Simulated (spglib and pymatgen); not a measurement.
Space group R3m, hexagonal axes (No. 160); a = b = 4.425 Å, c = 21.702 Å, α = β = 90.00°, γ = 120.00°

```tsv
atom	site	symmetry	x	y	z
Mg	3a	3m	0.0000	0.0000	0.9946
Mg	3a	3m	0.0000	0.0000	0.5059
Te	3a	3m	0.0000	0.0000	0.1237
Se	3a	3m	0.0000	0.0000	0.6258
```

Q: Generate every atomic position in the conventional cell.

A: 12 atoms, in fractional coordinates:

```tsv
atom	x	y	z
Mg	0.0000	0.0000	0.9946
Mg	0.3333	0.6667	0.6613
Mg	0.6667	0.3333	0.3279
Mg	0.0000	0.0000	0.5059
Mg	0.3333	0.6667	0.1726
Mg	0.6667	0.3333	0.8392
Te	0.0000	0.0000	0.1237
Te	0.3333	0.6667	0.7904
Te	0.6667	0.3333	0.4570
Se	0.0000	0.0000	0.6258
Se	0.3333	0.6667	0.2925
Se	0.6667	0.3333	0.9591
```

The structure is the DFT-relaxed one (GGA, GGA+U or r2SCAN) of Materials Project entry mp-1222136. Worked out with spglib and pymatgen to 0.01 Å.
